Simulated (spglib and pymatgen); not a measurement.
Be4B in P4/nmm

Space group P4/nmm, origin choice 1 (No. 129); a = 3.357 Å, b = 3.357 Å, c = 7.007 Å, α = 90.00°, β = 90.00°, γ = 90.00°

| atom | site | symmetry | x | y | z |
|---|---|---|---|---|---|
| Be | 2a | -4m2 | 0.0000 | 0.0000 | 0.0000 |
| Be | 2c | 4mm | 0.5000 | 0.0000 | 0.4802 |
| Be | 4f | 2mm. | 0.0000 | 0.0000 | 0.3050 |
| B | 2c | 4mm | 0.5000 | 0.0000 | 0.1695 |

### Question
What layers does a cut along (110) meet, and what is the surface unit cell?

### Answer
Surface mesh 4.748 Å × 7.007 Å, angle 90.0°, area 33.26 Å². The stacking repeats (up to a lateral shift) every 2.374 Å. Layers (atoms within 0.1 Å grouped), per mesh:

```csv
layer,height (Å),atoms,gap to next (Å)
1,0.00,B2 Be2,1.19
2,1.19,Be6,1.19
```

Coordinates from mp-27757 of the Materials Project (computed, not measured). By spglib and pymatgen, symprec 0.01 Å.
